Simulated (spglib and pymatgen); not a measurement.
HoAgS₂: tetragonal, a = 7.5979 Å, b = 7.5979 Å, c = 12.4006 Å, α = 90.00°, β = 90.00°, γ = 90.00°.

Question: Give the spacings of the planes (-1 3 1) and (3 1 -2) and the angle between them.

Answer: d(-1 3 1) = 2.359 Å, d(3 1 -2) = 2.240 Å, angle between normals 93.9°; both lie in the zone [-7 1 -10].

Question: Compute d for (312) and (3 -2 1) and their interplanar angle.

Answer: d(312) = 2.240 Å, d(3 -2 1) = 2.077 Å, angle between normals 51.3°; both lie in the zone [5 3 -9].

Question: Give the spacings of the planes (2 2 -1) and (221) and the angle between them.

Answer: d(2 2 -1) = 2.625 Å, d(221) = 2.625 Å, angle between normals 24.4°; both lie in the zone [1 -1 0].

Coordinates from mp-18262 of the Materials Project (computed, not measured). By spglib and pymatgen, symprec 0.01 Å.
